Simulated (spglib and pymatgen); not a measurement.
Space group I4/mmm (No. 139); a = 4.989 Å, b = 4.989 Å, c = 15.881 Å, α = 90.00°, β = 90.00°, γ = 90.00°

```
atom  site  symmetry       x       y       z
----  ----  --------  ------  ------  ------
Ba      4e       4mm  0.0000  0.0000  0.3582
Zr      2a     4/mmm  0.0000  0.0000  0.0000
S       4c      mmm.  0.0000  0.5000  0.0000
S       4e       4mm  0.0000  0.0000  0.1627
```

Q: What layers does a cut along (110) meet, and what is the surface unit cell?

A: Surface mesh 7.056 Å × 8.689 Å, angle 114.0°, area 56.03 Å². The stacking repeats (up to a lateral shift) every 3.528 Å. Layers (atoms within 0.1 Å grouped), per mesh:

```
layer  height (Å)      atoms  gap to next (Å)
-----  ----------  ---------  ---------------
1            0.00         S2             1.76
2            1.76  Ba2 S2 Zr             1.76
```

Structure: Materials Project mp-3813, relaxed with DFT. By spglib and pymatgen, symprec 0.01 Å.
